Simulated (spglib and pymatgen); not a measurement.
Pr$_{2}$CuO$_{4}$ in I4/mmm

Space group I4/mmm (No. 139); a = b = 3.968 Å, c = 12.397 Å, α = β = γ = 90.00°

```csv
atom,site,symmetry,x,y,z
Pr,4e,4mm,0.0000,0.0000,0.3513
Cu,2a,4/mmm,0.0000,0.0000,0.0000
O,4d,-4m2,0.0000,0.5000,0.2500
O,4c,mmm.,0.0000,0.5000,0.0000
```

In the conventional cell, repeated periodically, the O atom at (0.0000, 0.5000, 0.0000) of the first cell is removed; no atom relaxes.

Task: Give the symmetry of the changed crystal and its independent sites.

Result: Orthorhombic, point group mmm (order 8, from 16), Pearson symbol oP13. Geometry alone; nothing is said of energy. Sites in one of the equivalent settings:

Space group Pmmm (No. 47); a = 3.9684 Å, b = 3.9684 Å, c = 12.3967 Å, α = 90.00°, β = 90.00°, γ = 90.00°

| atom | site | symmetry | x | y | z |
|---|---|---|---|---|---|
| Pr | 2t | mm2 | 0.5000 | 0.5000 | 0.1487 |
| Pr | 2q | mm2 | 0.0000 | 0.0000 | 0.3513 |
| Cu | 1a | mmm | 0.0000 | 0.0000 | 0.0000 |
| O | 2r | mm2 | 0.0000 | 0.5000 | 0.2500 |
| O | 2s | mm2 | 0.5000 | 0.0000 | 0.2500 |
| O | 1b | mmm | 0.5000 | 0.0000 | 0.0000 |
| Cu | 1h | mmm | 0.5000 | 0.5000 | 0.5000 |
| O | 1d | mmm | 0.5000 | 0.0000 | 0.5000 |
| O | 1g | mmm | 0.0000 | 0.5000 | 0.5000 |

Structure: Materials Project mp-4181, relaxed with DFT. By spglib and pymatgen, symprec 0.01 Å.
